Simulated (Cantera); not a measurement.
Input (Python, Cantera) and output of one run.

```python
import numpy as np
import cantera as ct

gas_names = """
    S2 H2 SF6 F K HF
""".split()
cond_names = """
    KHF2(a) KHF2(b) KHF2(L) KF(s) KF(L) K(cr) K(L) K2S(1) K2S(2) K2S(3) K2S(L)
""".split()


# ... load() reads the species with a 1 bar reference pressure and builds the phases ...
species = {s.name: s for s in load("nasa_gas.yaml", gas_names) + load("nasa_condensed.yaml", cond_names)}
# Each term lists the table entries of one substance; the one whose range holds T is used.
reactions = {
    '12 KHF2 + S2(g) = 6 H2(g) + 2 SF6(g) + 12 KF':
        [(-12, ['KHF2(a)', 'KHF2(b)', 'KHF2(L)']), (-1, ['S2']), (6, ['H2']), (2, ['SF6']), (12, ['KF(s)', 'KF(L)'])],
    '4 KF + H2(g) = 2 K + 2 KHF2':
        [(-4, ['KF(s)', 'KF(L)']), (-1, ['H2']), (2, ['K(cr)', 'K(L)']), (2, ['KHF2(a)', 'KHF2(b)', 'KHF2(L)'])],
    '2 KHF2 = H2(g) + 2 KF + 2 F(g)':
        [(-2, ['KHF2(a)', 'KHF2(b)', 'KHF2(L)']), (1, ['H2']), (2, ['KF(s)', 'KF(L)']), (2, ['F'])],
    'SF6(g) + 3 H2(g) + 2 K(g) = 6 HF(g) + K2S':
        [(-1, ['SF6']), (-3, ['H2']), (-2, ['K']), (6, ['HF']), (1, ['K2S(1)', 'K2S(2)', 'K2S(3)', 'K2S(L)'])],
}


def pick(names, T):
    return next(species[n] for n in names if species[n].thermo.min_temp <= T <= species[n].thermo.max_temp)


results = []
for label, terms in reactions.items():
    print(label)
    print("     T/K   dH/kJ  dS/(J/K)   dG/kJ   log10 K")
    for T in [498, 648, 798, 948, 1098]:
        used = [(nu, pick(names, T)) for nu, names in terms]
        dH = sum(nu * s.thermo.h(T) for nu, s in used) / 1e6
        dS = sum(nu * s.thermo.s(T) for nu, s in used) / 1e3
        dG = dH - T * dS / 1e3
        logK = -dG * 1e6 / (ct.gas_constant * T * np.log(10))
        results.append((label, T, dH, dS, dG, logK, [s.name for _, s in used]))
        print(f"{T:8g} {dH:8.1f} {dS:8.1f} {dG:8.1f} {logK:8.2f}")
```

Output:

```
12 KHF2 + S2(g) = 6 H2(g) + 2 SF6(g) + 12 KF
     T/K   dH/kJ  dS/(J/K)   dG/kJ   log10 K
     498   1635.6    372.5   1450.1  -152.10
     648   1526.9    165.8   1419.5  -114.42
     798   1503.4    133.0   1397.2   -91.46
     948   1486.1    113.0   1378.9   -75.98
    1098   1475.6    102.7   1362.9   -64.83
4 KF + H2(g) = 2 K + 2 KHF2
     T/K   dH/kJ  dS/(J/K)   dG/kJ   log10 K
     498    439.7      3.6    437.9   -45.93
     648    456.6     35.8    433.3   -34.93
     798    458.8     38.9    427.7   -27.99
     948    459.5     39.8    421.8   -23.24
    1098    458.5     38.9    415.8   -19.78
2 KHF2 = H2(g) + 2 KF + 2 F(g)
     T/K   dH/kJ  dS/(J/K)   dG/kJ   log10 K
     498    862.1    327.0    699.2   -73.34
     648    844.7    293.9    654.3   -52.74
     798    841.1    288.8    610.6   -39.97
     948    838.2    285.5    567.5   -31.27
    1098    836.3    283.6    524.9   -24.97
SF6(g) + 3 H2(g) + 2 K(g) = 6 HF(g) + K2S
     T/K   dH/kJ  dS/(J/K)   dG/kJ   log10 K
     498   -967.9    158.0  -1046.6   109.77
     648   -968.7    156.7  -1070.2    86.27
     798   -970.4    154.4  -1093.5    71.58
     948   -970.3    154.4  -1116.6    61.52
    1098   -961.2    163.2  -1140.4    54.25
```

Cantera with NASA thermochemical tables; ideal gases at 1 bar, condensed phases pure. Condensed species are held in their standard states even where they would react or evaporate.
